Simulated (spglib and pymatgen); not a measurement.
## Zr5SiSb3 in P6₃/mcm

```cif
data_Sb6Si2Zr10
_chemical_formula_sum 'Zr10 Si2 Sb6'
_space_group_name_H-M_alt 'P63/mcm'
_space_group_IT_number 193
_space_group_name_Hall '-P 6c 2'
_cell_length_a 8.63748
_cell_length_b 8.63748
_cell_length_c 5.84798
_cell_angle_alpha 90.000
_cell_angle_beta 90.000
_cell_angle_gamma 120.000
loop_
_atom_site_label
_atom_site_type_symbol
_atom_site_symmetry_multiplicity
_atom_site_Wyckoff_symbol
_atom_site_fract_x
_atom_site_fract_y
_atom_site_fract_z
_atom_site_occupancy
Zr1 Zr 6 g 0.25970 0.25970 0.75000 1
Zr2 Zr 4 d 0.33333 0.66667 0.00000 1
Si1 Si 2 b 0.00000 0.00000 0.00000 1
Sb1 Sb 6 g 0.39505 0.39505 0.25000 1
```

Q: Do the factor-group analysis of the Γ-point phonons.

A: Point group 6/mmm, 18 atoms in the primitive cell, 54 modes. Γ = 2A1g + 3A2g + B1g + 2B2g + 3E1g + 5E2g + 4A2u + 4B1u + 2B2u + 6E1u + 4E2u. Acoustic: A2u + E1u. IR active: 3A2u + 5E1u. Raman active: 2A1g + 3E1g + 5E2g. Silent: 3A2g + B1g + 2B2g + 4B1u + 2B2u + 4E2u. (Labels as in phonopy's character tables, standard setting.)

Q: Can this crystal be polar, piezoelectric or chiral, and how many independent tensor components has it?

A: 
```
Item                                                                                   Result
------------------------  -------------------------------------------------------------------
Point group                                                                             6/mmm
Centre of inversion                                                                       yes
Chiral (Sohncke) group                                                                     no
Spontaneous polarisation                                                            forbidden
Dielectric tensor                                       2 independent; non-zero ε11, ε22, ε33
Piezoelectric tensor                                                                 all zero
Elastic tensor            5 independent; non-zero C11, C12, C13, C22, C23, C33, C44, C55, C66
```

(Cartesian frame: a along x, b in the xy plane; Voigt indices.)

The structure is the DFT-relaxed one (GGA, GGA+U or r2SCAN) of Materials Project entry mp-542816. Worked out with spglib and pymatgen to 0.01 Å.
